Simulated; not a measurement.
# Lattice dynamics of BeAlSiH (built on the sites of a database entry of SrAlSiH)

Aim: the phonons of BeAlSiH (built on the sites of a database entry of SrAlSiH) at a cell relaxed beforehand at this level. After the zone centre comes a 3×3×1 q mesh on a 15×15×6 k mesh.

Calculated with an electronic-structure code; DFT PBEsol, scalar-relativistic, plane waves, norm-conserving pseudopotentials.

The structure was built from a prototype and need not be the compound's stable phase.

## (1) The structure

It takes space group P3m1 (No. 156, trigonal). The conventional cell has a = 2.687 Å, b = 2.687 Å, c = 6.816 Å, α = 90.00°, β = 90.00°, γ = 120.00°. Be has 3 H at 1.68 Å and 3 Si at 2.44 Å nearest. Nearest to Al lie 1 H at 1.98 Å and 6 Al at 2.69 Å and 3 Si at 2.79 Å. Nearest to Si lie 3 Be at 2.44 Å and 6 Si at 2.69 Å and 3 Al at 2.79 Å. Nearest to H lie 3 Be at 1.68 Å and 1 Al at 1.98 Å. Farther neighbours are not listed.

## (2) Modes at Γ

The cell comes from relaxations at this level that are not shown. The zone centre comes first: it holds the modes that light can see, as far as symmetry allows. No field response is asked, since the mesh shows no gap.

input.yaml

```yaml
crystal:
  lattice:
    - [2.6874628059, 2.3693e-06, 0.0]
    - [-1.3437334549, 2.327409877, 0.0]
    - [0.0, 0.0, 6.8162535877]
  atoms:
    - { symbol: Be, position: [0.0, 0.0, -0.0194070742] }
    - { symbol: Al, position: [0.6666666667, 0.3333333333, 0.3643232433] }
    - { symbol: Si, position: [0.3333333333, 0.6666666667, 0.7047720249] }
    - { symbol: H, position: [0.6666666667, 0.3333333333, 0.0733118061] }
kpoints:
  mp_grid: { grid: [15, 15, 6] }
hamiltonian:
  xc: pbesol
  pseudopotentials: { kind: nc }
scf:
  occupations: { method: methfessel_paxton, width: 0.15 }
output:
  eigenvalues: true
phonons:
  method: dfpt
```

Launch:

```console
dft run input.yaml --threads 4 --pin off --max-ram 7168MiB --backend cpu --events-out ev --progress --plain --runs-dir out
```

Numbers of over 12 decimals in the logs are rounded to 6 here.

Log:

```text
Engine: dft, aarch64-unknown-linux-gnu
Pseudopotentials: kind: nc
Pseudopotential: Be, nc, valence charge 4, recommended cutoff 1197.300995 eV (normal), Be.nc.paw (PseudoDojo's, or run here from an input of PseudoDojo's: the run reads no file of this project's for it)
Pseudopotential: Al, nc, valence charge 3, recommended cutoff 544.227725 eV (normal), Al.nc.paw (PseudoDojo's, or run here from an input of PseudoDojo's: the run reads no file of this project's for it)
Pseudopotential: Si, nc, valence charge 4, recommended cutoff 489.804952 eV (normal), Si.nc.paw (PseudoDojo's, or run here from an input of PseudoDojo's: the run reads no file of this project's for it)
Pseudopotential: H, nc, valence charge 1, recommended cutoff 979.609905 eV (normal), H.nc.paw (PseudoDojo's, or run here from an input of PseudoDojo's: the run reads no file of this project's for it)
Functional definition: PBEsol
  exchange = pbesol_x
  correlation = pbesol_c
Crystal: 4 atoms, lattice volume = 42.635 Å³
Basis set: ecut = 1197.300995 eV, 4053 PW (Γ), exchange–correlation on 64×64×160 points (8 copies of the dense FFT grid, shifted against one another)
Bands: 10, of which v1, the nominal top of the filled ones, is band 6 counted from 1 (5 counted from 0)
Symmetry: 6 space group operations
k-points: 368 of 1350 (irreducible under 2 space group operations, time reversal used)
Non-local potential: Be, projectors of the file, l = 0: 2, l = 1: 2
Non-local potential: Al, projectors of the file, l = 0: 2, l = 1: 2, l = 2: 2
Non-local potential: Si, projectors of the file, l = 0: 2, l = 1: 2, l = 2: 2
Non-local potential: H, projectors of the file, l = 0: 2, l = 1: 1
Initial density: superposition of atomic densities (chi_scale 0.1, normalization cell, long waves kept (reshape's long-wave potential 0.07 eV rms))
Initial wavefunctions: pseudopotential atomic-orbital guess
Functional: x = pbesol(κ = 0.804, μ = 0.123457), c = pbesol(β = 0.046)
SCF iter   1: F=—  HF=-570.798660 eV  |F-HF|=—  |Δ(HF+E_count)|=         —  Δρ=4.18e-2  dr2=6.03e-1  ethr=3.10e-3  ⟨swp⟩=5.6  Hψ=28147  notcnv=0
preconditioner: auto → none  [metal: Δε(μ)=0.007 eV  Ē_g=9.117 eV  σ=0.150 eV  W_gap=0.04  n_scr=4 (ndim 8)  ℏωp=18.0 eV  f_vac=0.000  D(μ)=1.15/eV (n_scr^D=4)  sad-step TF]
SCF iter   2: F=—  HF=-570.671313 eV  |F-HF|=—  |Δ(HF+E_count)|=   1.27e-1  S|Δr|=    0.00e0  Δρ=2.30e-2  dr2=1.87e-1  ethr=3.10e-3  ⟨swp⟩=1.0  Hψ=6628  notcnv=0
SCF iter   3: F=—  HF=-570.632016 eV  |F-HF|=—  |Δ(HF+E_count)|=   3.93e-2  S|Δr|=    0.00e0  Δρ=5.87e-3  dr2=1.40e-1  ethr=1.56e-3  ⟨swp⟩=2.7  Hψ=6471  notcnv=0
SCF iter   4: F=—  HF=-570.609676 eV  |F-HF|=—  |Δ(HF+E_count)|=   2.23e-2  S|Δr|=    0.00e0  Δρ=2.49e-3  dr2=2.55e-3  ethr=1.17e-3  ⟨swp⟩=2.0  Hψ=5353  notcnv=0
SCF iter   5: F=—  HF=-570.609520 eV  |F-HF|=—  |Δ(HF+E_count)|=   1.56e-4  S|Δr|=    0.00e0  Δρ=4.93e-4  dr2=5.99e-5  ethr=2.13e-5  ⟨swp⟩=1.2  Hψ=5988  notcnv=0  defer=49
SCF iter   6: F=—  HF=-570.609541 eV  |F-HF|=—  |Δ(HF+E_count)|=   2.05e-5  S|Δr|=    0.00e0  Δρ=2.00e-4  dr2=1.32e-4  ethr=4.99e-7  ⟨swp⟩=2.1  Hψ=4751  notcnv=0  defer=49
SCF iter   7: F=—  HF=-570.609521 eV  |F-HF|=—  |Δ(HF+E_count)|=   1.97e-5  S|Δr|=    0.00e0  Δρ=5.88e-5  dr2=3.26e-6  ethr=4.99e-7  ⟨swp⟩=2.0  Hψ=4379  notcnv=0  defer=49
SCF iter   8: F=—  HF=-570.609519 eV  |F-HF|=—  |Δ(HF+E_count)|=   1.97e-6  S|Δr|=    0.00e0  Δρ=1.16e-5  dr2=3.46e-8  ethr=2.72e-8  ⟨swp⟩=1.7  Hψ=4031  notcnv=0  defer=49
SCF iter   9: F=—  HF=-570.609535 eV  |F-HF|=—  |Δ(HF+E_count)|=   1.59e-5  S|Δr|=    0.00e0  Δρ=1.64e-6  dr2=5.66e-10  ethr=2.88e-10  ⟨swp⟩=2.1  Hψ=4794  notcnv=0  defer=108
SCF iter  10: F=—  HF=-570.609535 eV  |F-HF|=—  |Δ(HF+E_count)|=  8.95e-11  S|Δr|=    0.00e0  Δρ=2.72e-7  dr2=3.99e-11  ethr=4.72e-12  ⟨swp⟩=2.5  Hψ=5470  notcnv=0  defer=108
SCF iter  11: F=-570.609535 eV  HF=-570.609535 eV  |F-HF|=2.27e-13  |Δ(HF+E_count)|=  1.09e-11  S|Δr|=    0.00e0  Δρ=7.79e-8  dr2=1.18e-12  ethr=1.00e-12  ⟨swp⟩=7.6  Hψ=17981  notcnv=0
SCF 1 converged in 11 iterations: F = -570.609535 eV  dr2 = 1.18e-12
DFPT response loops at Γ: preconditioner auto → Kerker (q_TF=auto, 2.209 Å⁻¹) (partly filled bands, converged f_vac=0.000); β = 1.00, the filter's whole step (`scf.mixing.beta` (0.50) is not read by the response loops under this deck's `scf.mixing.preconditioner`; to damp them name `kerker` or `kerker_dos`, under which they read `scf.mixing.beta`, and type it under 1.00, their step now; both keys bind the ground state too); Broyden in place of MSR1
SCF converged after 11 iterations
Stability not checked: this state was not tested for a lower state beside it, because cold or Methfessel-Paxton smearing, or corrected tetrahedra, fill the levels in a way that the test cannot read (fill_not_monotonic; see scf.lower_state_search)
Free energy (F): -570.609535 eV
Harris-Foulkes:  -570.609535 eV  (|F-HF|=2.27e-13)
Internal energy: -570.609429 eV  (E = F + TS)
E sigma→0 (E₀):  -570.609508 eV
Entropy (-TS):   -0.000106 eV (-0.026 meV/atom)
Fermi energy:    8.565074 eV
--- Per-component energies (eV) ---
  E_band       = -151.935886
  E_kinetic    = 316.662860
  E_local      = -236.565862  (includes V_loc(G=0)·N_el)
  E_nonlocal   = -250.973078
  E_hartree    = 95.054210
  E_xc         = -146.454163
  E_vxc        = -171.168224  (∫ρ·V_xc dr)
  E_ewald      = -348.333396
  E_smearing   = -0.000106  (= −TS)
  E_closure    = -0.000000  (closes the sum)
  Σ components = -570.609535   (vs F -570.609535, Δ=0.00e0)
--- Band table (eV; the first three rows and the last of 368) ---
  k-point 0: bands = ["-91.8576", "-4.7163", "-1.5607", "-0.6515", "6.5075", "8.9888", "17.8467", "17.8467", "19.1871", "19.1871"]
  k-point 1: bands = ["-91.8576", "-4.6736", "-2.0223", "-0.0102", "5.5856", "10.0470", "17.8612", "17.8612", "18.7527", "19.1838"]
  k-point 2: bands = ["-91.8576", "-4.5753", "-2.5398", "1.0438", "4.1669", "11.8619", "16.6733", "17.8916", "17.8916", "19.1752"]
  k-point 367: bands = ["-91.8562", "-0.5090", "1.6382", "3.9171", "6.3291", "7.7353", "8.5902", "10.3686", "11.3321", "11.8986"]
--- Phonons (Γ-DFPT): 8 representative perturbations + reference, on 368 of 1350 k-points (Σ response iterations 25) ---
  k mesh reduced under 2 symmetry operations, with k and −k counted as one. Each operation leaves every solved perturbation unchanged. A smaller set is not used because it would not reduce the number of displacements times k-points to solve
  ASR residual: 2.239e-5 → 0.000e0 eV/Å²; symmetrization residual: 2.209e-5 eV/Å²
  ASR residual per site (eV/Å²): 7.15e-6 2.24e-5 8.99e-6 1.82e-5
  Γ frequencies (cm⁻¹): 0.00 0.00 0.00 88.81 88.81 195.05 195.05 217.23 388.76 761.87 761.87 910.75
  non-analytic LO–TO correction: not included (Born effective charges unavailable; polar crystals: no LO–TO splitting at Γ)
```

Run time: 3.1 min. Hardware: 4 threads of Arm Neoverse N1, shared host; peak memory 2.8 GiB; 12 min of CPU time.

This step gave:

| Property | Result |
| --- | --- |
| volume per atom | 10.66 Å³ |
| gap on the k-mesh | 0 eV |
| sum-rule residual before enforcement | 2.24e-5 eV/Å² |
| point group | 3m |
| highest optical mode at the zone centre (no LO-TO term) | 910.8 cm⁻¹ |
| lowest optical zone-centre mode | 88.81 cm⁻¹ |

Patterns of degenerate modes are one choice out of their space. The modes at Γ (shares of kinetic energy by element, %):

```tsv
mode	frequency (cm⁻¹)	symmetry	Be %	Al %	Si %	H %
1	0.0	acoustic	14	41	43	2
2	0.0	acoustic	14	41	43	2
3	0.0	acoustic	14	41	43	2
4	88.8	E	7	58	35	0
5	88.8	E	7	58	35	0
6	195.1	E	75	0	22	3
7	195.1	E	75	0	22	3
8	217.2	A1	16	58	26	0
9	388.8	A1	70	0	30	0
10	761.9	E	5	0	0	95
11	761.9	E	5	0	0	95
12	910.8	A1	1	0	1	98
```

Displacements in mode 5 (88.8 cm⁻¹), the largest set to 1:
```
Be1  0.08 -0.60  0.00
Al2 -0.14  1.00  0.00
Si3  0.11 -0.76  0.00
H4   0.05 -0.36  0.00
```

Displacements in mode 11 (761.9 cm⁻¹), the largest set to 1:
```
Be1 -0.02 -0.07  0.00
Al2  0.00 -0.01  0.00
Si3  0.00 -0.01  0.00
H4   0.33  1.00  0.00
```

Before it was imposed, the acoustic sum rule was missed by 2.2e-5 eV/Å². Small misses are needed for a sound result but don't prove that mesh and cutoff are converged. The lowest optical mode is real, 88.8 cm⁻¹.

## (3) Phonons on a q mesh

The mesh has a single point along some directions, so zone-edge points there are not solved. Linear response on a 3×3×1 q mesh gives force constants as far as a supercell of that size would.

Edit input.yaml of step 2 so:

```diff
@@ -21 +21,9 @@
   method: dfpt
+  qmesh: [3, 3, 1]
+  temperatures: { t_max: 1000, t_step: 50 }
+  qpath:
+    path:
+      - [[0.0, 0.0, 0.0], [0.5, 0.0, 0.0], [0.33333333, 0.33333333, 0.0], [0.0, 0.0, 0.0], [0.0, 0.0, 0.5], [0.5, 0.0, 0.5], [0.33333333, 0.33333333, 0.5], [0.0, 0.0, 0.5]]
+      - [[0.5, 0.0, 0.5], [0.5, 0.0, 0.0]]
+      - [[0.33333333, 0.33333333, 0.5], [0.33333333, 0.33333333, 0.0]]
+    npoints: 10
```

Log:

```text
Warning: phonons: the dynamical matrix that this run interpolates holds no multipole term above the dipole-dipole one, and a site of this crystal is no centre of inversion, so its interpolated transverse optical and acoustic branches and sound speeds can stay off near Gamma, and the density of states and the thermodynamics with them. What a run solves at a wave vector of phonons.qpoints, Gamma apart, where the deck admits one, is free of this, and under fd what a larger phonons.supercell samples
[...]
Crystal: 4 atoms, lattice volume = 42.635 Å³
Basis set: ecut = 1197.300995 eV, 4053 PW (Γ), exchange–correlation on 64×64×160 points (8 copies of the dense FFT grid, shifted against one another)
Bands: 10, of which v1, the nominal top of the filled ones, is band 6 counted from 1 (5 counted from 0)
[... 1 set-up line left out ...]
k-points: 146 of 1350 (time reversal used)
[...]
SCF iter   1: F=—  HF=-570.798648 eV  |F-HF|=—  |Δ(HF+E_count)|=         —  Δρ=4.18e-2  dr2=6.03e-1  ethr=3.10e-3  ⟨swp⟩=5.6  Hψ=11237  notcnv=0
[...]
SCF iter  11: F=-570.609535 eV  HF=-570.609535 eV  |F-HF|=2.27e-13  |Δ(HF+E_count)|=  1.14e-11  S|Δr|=    0.00e0  Δρ=7.81e-8  dr2=1.20e-12  ethr=1.00e-12  ⟨swp⟩=7.7  Hψ=7146  notcnv=0
SCF 1 converged in 11 iterations: F = -570.609535 eV  dr2 = 1.20e-12
[...]
iter 1 solved again at ethr=2.16e-7 eV; its pass at ethr=3.10e-3 eV (dr2=2.59e-5 eV) is discarded
SCF iter   1: F=—  HF=-570.609517 eV  |F-HF|=—  |Δ(HF+E_count)|=         —  Δρ=5.20e-7  dr2=9.23e-11  ethr=2.16e-7  ⟨swp⟩=3.0  Hψ=15548  notcnv=0
eigensolver tolerance schedule: the retry pair's looser diagonalisation over-reported the residual by 280737.14 of it (diagonalisation noise at an unbounded share of the residual, at the tolerance the schedule requests for it); recorded, not acted on — ethr = c·dr2/N_el stays at c = 1.0e-1
[...]
SCF iter   2: F=—  HF=-570.609535 eV  |F-HF|=—  |Δ(HF+E_count)|=   1.76e-5  S|Δr|=    0.00e0  Δρ=3.96e-7  dr2=1.32e-10  ethr=1.00e-12  ⟨swp⟩=3.8  Hψ=3481  notcnv=0
[...]
SCF iter   5: F=-570.609535 eV  HF=-570.609535 eV  |F-HF|=2.39e-12  |Δ(HF+E_count)|=  3.30e-12  S|Δr|=    0.00e0  Δρ=1.09e-7  dr2=4.10e-12  ethr=1.00e-12  ⟨swp⟩=2.1  Hψ=2920  notcnv=0
SCF 2 converged in 5 iterations: F = -570.609535 eV  dr2 = 4.10e-12
phonons: the bands overlap, so this run is a metal and interpolates without the dipole-dipole term. If the crystal is really an insulator or semiconductor, its LO-TO splitting is missing
NSCF: frozen V_eff on 146 k-points
WARN: eigensolver did not converge in 8 slots of this pass, the one above among them; of largest residual over every band (k=115): 1 band(s) unlocked (lowest unlocked band 9, counted from 0; max residual 7.37e-4 eV among the unlocked bands, 7.37e-4 eV over every band); of lowest unlocked band (k=9): band 9
[...]
DFPT response loops at q = (0, 0, 0) (fractional): preconditioner auto → Kerker (q_TF=auto, 2.209 Å⁻¹) (partly filled bands, converged f_vac=0.000); β = 1.00, the filter's whole step (`scf.mixing.beta` (0.50) is not read by the response loops under this deck's `scf.mixing.preconditioner`; to damp them name `kerker` or `kerker_dos`, under which they read `scf.mixing.beta`, and type it under 1.00, their step now; both keys bind the ground state too); Broyden in place of MSR1
[...]
phonons.qmesh, q = [0.0000, 0.3333, 0.0000]: its response loops start from zero, take more passes and end by a threshold: the memory limit or budget leaves too little room for the subspace of the ground state's own states beside the solves, or none could be made (phonons.method)
[...]
SCF converged after 11 iterations
[...]
Free energy (F): -570.609535 eV
[...]
Internal energy: -570.609429 eV  (E = F + TS)
E sigma→0 (E₀):  -570.609508 eV
Entropy (-TS):   -0.000106 eV (-0.026 meV/atom)
Fermi energy:    8.565074 eV
[...]
--- Band table (eV; the first three rows and the last of 146) ---
[...]
--- Phonons (Γ-DFPT): 8 representative perturbations + reference (Σ response iterations 23) ---
  ASR residual: 2.476e-5 → 0.000e0 eV/Å²; symmetrization residual: 3.384e-7 eV/Å²
  ASR residual per site (eV/Å²): 1.33e-5 2.48e-5 7.94e-6 1.54e-5
[...]
--- Phonons (arbitrary-q DFPT): 3 irreducible q on the 3×3×1 mesh ---
  q = [0.0000, 0.0000, 0.0000] (star 1, of the zone-centre solve; hermiticity 9.81e-8, symmetrization 2.56e-8): -0.00 -0.00 0.00 88.81 88.81 195.05 195.05 217.23 388.76 761.87 761.87 910.75
  q = [0.0000, 0.3333, 0.0000] (star 6, 12 solved perturbations in 13680 linear systems a pass and spin channel, the states on 1350 of 1350 k-point pairs; hermiticity 7.10e-7, symmetrization 1.39e-11): 30.28 77.84 142.96 146.94 204.88 229.42 305.41 347.98 380.79 749.72 790.25 961.69
[...]
sum rule: each row above includes the acoustic sum rule's correction from the zone centre's row sums; it moved no ω² by more than (2.04 cm⁻¹)²
  mesh force constants: q→R imaginary residual 0.00e0; ASR residual 2.476e-5 → 0.000e0 eV/Å²; symmetrization residual 4.441e-15 eV/Å²
  interpolated dispersion: 93 rows × 12 modes
  density of states and harmonic sums: on the 27×27×9 q-mesh, interpolated from the force constants of a 3×3×1 supercell (no non-analytic term)
  largest difference from the sums on the solved wave vectors: F 7.62e-2 eV, S 9.34e-5 and C_V 2.60e-5 eV/K
  zero-point energy: 0.271201 eV/cell   skipped modes (ω ≤ 0): 458, of them read as no rigid motion or as one in doubt: 455 (7.554e-1 modes/cell left out, lowest -80.31 cm⁻¹)   left out of the sums: 6.30e-2 of the cell's modes: C_V's classical limit lies that fraction below 3 k_B per atom; for a crystal, a wire or a layer, F and S can be off by more, and a phonons.interpolated_qmesh denser along its periods is the remedy for the sampling
```

It took 34 min on 4 threads; peak memory 4.6 GiB.

This step gave:

```yaml
sum_rule_residual_before_enforcement: 2.48e-5 eV/Å²
lowest_mode_on_the_q_mesh_acoustic_modes_at_gamma_apart: -80.3 cm⁻¹
highest_frequency_at_a_solved_wavevector_no_lo_to_term_at_gamma: 963.0 cm⁻¹
```

Frequencies (cm⁻¹) solved at each irreducible wavevector; negative means imaginary. Frequencies by wavevector, by row:

```tsv
q in reciprocal lattice units	star	mode 1	mode 2	mode 3	mode 4	mode 10	mode 11	mode 12
0 0 0	1	0	0	0	88.8	761.9	761.9	910.8
0 0.3333 0	6	30.3	77.8	143	146.9	749.7	790.2	961.7
0.3333 0.3333 0	2	-80.3	39.1	220.7	246.8	759.6	885.7	963
```

Symmetry leaves 3 wavevectors to solve. The lowest mode among them, the acoustic zeros apart, lies at q = (0.333, 0.333, 0) and is imaginary, 80.3i cm⁻¹, so the energy falls along it.

## (4) Another isotope, element H, natural mass 1.008 amu

An isotope changes the mass and not the force constants, so no new electronic calculation is needed; the shifts show which modes move this element.

The same force constants with the mass of H changed from 1.008 to 2.014 u (phonopy, no LO-TO term). Both lists are sorted by frequency; levels can cross, so a row need not hold one and the same mode. Modes under 3 cm⁻¹ are left out. Isotope shifts, by row:

```tsv
q	rank	natural mass (cm⁻¹)	changed mass (cm⁻¹)
0 0 0	4	88.81	88.68
0 0 0	5	88.81	88.68
0 0 0	6	195.1	192.1
0 0 0	7	195.1	192.1
0 0 0	8	217.2	217
0 0 0	9	388.8	388.6
0 0 0	10	761.9	552.4
0 0 0	11	761.9	552.4
0 0 0	12	910.8	650.2
0 0.3333 0	1	30.27	30.05
0 0.3333 0	2	77.84	77.48
0 0.3333 0	3	143	142.5
0 0.3333 0	4	146.9	146.4
0 0.3333 0	5	204.9	204.7
0 0.3333 0	6	229.4	229
0 0.3333 0	7	305.4	304.1
0 0.3333 0	8	348	347.7
0 0.3333 0	9	380.8	380
0 0.3333 0	10	749.7	536.6
0 0.3333 0	11	790.2	564.5
0 0.3333 0	12	961.7	685.8
0.3333 0.3333 0	1	-80.3	-79.54
0.3333 0.3333 0	2	39.13	39.08
0.3333 0.3333 0	3	220.7	220.3
0.3333 0.3333 0	4	246.8	246.7
0.3333 0.3333 0	5	248.9	247.5
0.3333 0.3333 0	6	332.9	332.8
0.3333 0.3333 0	7	341.7	341.5
0.3333 0.3333 0	8	346.1	346.1
0.3333 0.3333 0	9	354	353.3
0.3333 0.3333 0	10	759.6	545.8
0.3333 0.3333 0	11	885.7	627.9
0.3333 0.3333 0	12	963	684
```

A mode of this element alone would shift by -29.26 %. The highest zone-centre frequency without the field goes from 910.8 to 650.2 cm⁻¹ (-28.6 %). The product of the frequency ratios over all optical modes at Γ is 0.362; the product rule, (m/m′)^(3k/2) (M′/M)^(3/2) with k = 1 such atoms and M the mass of the cell, gives 0.362.

## (5) Isotope substitution, element Si, natural mass 28.085 amu

The same for Si, from 28.09 to 29.97 u.

The same force constants with the mass of Si changed from 28.085 to 29.974 u (phonopy, no LO-TO term). Both lists are sorted by frequency; levels can cross, so a row need not hold one and the same mode. Modes under 3 cm⁻¹ are left out. Isotope shifts, by row:

```tsv
q	rank	natural mass (cm⁻¹)	changed mass (cm⁻¹)
0 0 0	4	88.81	87.82
0 0 0	5	88.81	87.82
0 0 0	6	195.1	193.7
0 0 0	7	195.1	193.7
0 0 0	8	217.2	215.4
0 0 0	9	388.8	385.1
0 0 0	10	761.9	761.9
0 0 0	11	761.9	761.9
0 0 0	12	910.8	910.5
0 0.3333 0	1	30.27	29.75
0 0.3333 0	2	77.84	77.59
0 0.3333 0	3	143	140.9
0 0.3333 0	4	146.9	144.6
0 0.3333 0	5	204.9	204.7
0 0.3333 0	6	229.4	224
0 0.3333 0	7	305.4	301
0 0.3333 0	8	348	347.5
0 0.3333 0	9	380.8	378.6
0 0.3333 0	10	749.7	749.7
0 0.3333 0	11	790.2	790.2
0 0.3333 0	12	961.7	961.6
0.3333 0.3333 0	1	-80.3	-80.21
0.3333 0.3333 0	2	39.13	39.02
0.3333 0.3333 0	3	220.7	215.3
0.3333 0.3333 0	4	246.8	240
0.3333 0.3333 0	5	248.9	241.4
0.3333 0.3333 0	6	332.9	330.4
0.3333 0.3333 0	7	341.7	341.4
0.3333 0.3333 0	8	346.1	346.1
0.3333 0.3333 0	9	354	353.5
0.3333 0.3333 0	10	759.6	759.5
0.3333 0.3333 0	11	885.7	885.7
0.3333 0.3333 0	12	963	963
```

A mode of this element alone would shift by -3.20 %. The highest zone-centre frequency without the field goes from 910.8 to 910.5 cm⁻¹ (-0.0 %). The product of the frequency ratios over all optical modes at Γ is 0.947; the product rule, (m/m′)^(3k/2) (M′/M)^(3/2) with k = 1 such atoms and M the mass of the cell, gives 0.947.

## (6) Outcome

* space group (within 0.01 Å): P3m1
* volume per atom: 10.7 Å³
* electronic character: no gap on this mesh
* highest optical mode at the zone centre (no LO-TO term): 911 cm⁻¹
* lowest optical zone-centre mode: 88.8 cm⁻¹
* lowest mode on the q mesh (acoustic modes at Γ apart): -80.3 cm⁻¹
* imaginary modes on the 3×3×1 q mesh: yes

Modes are clearly imaginary (beyond 10i cm⁻¹) at 1 of the 3 irreducible wavevectors, most at q = (0.333, 0.333, 0) (80.3i cm⁻¹), so this structure is not a minimum of the energy. The optical modes at Γ span 89 to 911 cm⁻¹. The highest mode in this list at Γ, 910.8 cm⁻¹, is mostly motion of H (98 % of the kinetic energy). The q mesh is too sparse to interpolate, so only the solved wavevectors are given. With no gap, or one that is small against the smearing, the frequencies hang on the k mesh and the smearing, most of all near Kohn anomalies. A phonon run warned that its eigensolver left some bands unconverged in a pass. The starting cell was built on a prototype and not taken from a measurement, so the phase need not exist. These are harmonic frequencies at zero temperature: anharmonic shifts, linewidths and thermal expansion are left out.

[Logs are printed without paths, hosts, clocks, repeated set-up lines and the standing remarks that a program may print on its own settings, such as how far it seeks lower states.]

[Hosts, paths, dates, database ids (printed as entryN), source tags and the programs' standing remarks are cut or masked in the printed files.]
